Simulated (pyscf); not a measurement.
Structures and frequencies: ωB97X-D3(BJ)/def2-SVP in PySCF. MP2 and CC: frozen core, UHF for open shells. ΔMP2 is the change of the MP2 total energy from the triple- to the quadruple-zeta basis.

For the elementary gas-phase step SiH₄ (SMILES [SiH4]) + H₂Si=SiH₂ (SMILES [SiH2]=[SiH2]) → SiH₂ (SMILES [SiH2]) [singlet] + H₃Si–SiH₃ (SMILES [SiH3][SiH3]) (singlet surface; H–Si, H–Si broken, H–Si, H–Si formed), what barrier and reaction energy does CCSD(T)/def2-TZVPP + ΔMP2(QZVPP) give, measured from the separated reactants?

ΔE‡ = 31.0 kcal/mol, ΔE = +7.7 kcal/mol. Zero-point energy shifts the barrier by -0.8 kcal/mol. It is a concerted two-bond exchange, with an imaginary mode of 1046i cm⁻¹. On the product side the descent ends in an adduct with a Si–Si, H–Si contact, 17.5 kcal/mol under the separated species and 38.8 kcal/mol under the saddle at ωB97X-D3(BJ)/def2-TZVP. What is counted as broken (H–Si) persists as a longer contact in the product adduct; parting that adduct is a step of its own. This is the saddle that the search found; another between the same sides may lie lower. The CCSD(T) − MP2 part came from the unnamed code, without density fitting, on the same reference.
